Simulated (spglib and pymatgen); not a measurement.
Simulated powder pattern, Co Kα, λ = 1.79026 Å (kinematic, ideal powder, no thermal factors, no anomalous dispersion; the 14 strongest lines at most, above 1 %, up to 2θ = 90°):

```csv
2θ (°),I/Imax (%)
13.29,2.7
33.86,28
38.21,53
40.63,100
44.41,32
46.56,5.2
57.00,5.5
61.75,9.8
66.31,11
69.07,47
70.70,13
83.33,15
85.90,9.1
87.43,11
```

### Question
Pick the candidate that matches the pattern.
(A) Tm(GeRh2)2, Pnma (No. 62), a = 11.3514 Å, b = 4.1598 Å, c = 9.0988 Å, α = β = γ = 90.00°
(B) Tm12In2Fe3, I4/mmm (No. 139), a = b = 9.5730 Å, c = 9.3835 Å, α = β = γ = 90.00°
(C) Tm5(In2Ni)2, Pbam (No. 55), a = 7.9775 Å, b = 17.8257 Å, c = 3.5205 Å, α = β = γ = 90.00°
(D) Tm4InRh, F-43m (No. 216), a = b = c = 13.3979 Å, α = β = γ = 90.00°

### Answer
D, Tm4InRh, F-43m (No. 216), a = b = c = 13.3979 Å, α = β = γ = 90.00°

Other candidates: Tm5(In2Ni)2, DFT-relaxed, Materials Project mp-1191271; Tm(GeRh2)2, DFT-relaxed, Materials Project mp-1192459; Tm12In2Fe3, DFT-relaxed, Materials Project mp-1208192.

Coordinates from mp-582278 of the Materials Project (computed, not measured). Analysis: spglib and pymatgen, 0.01 Å.
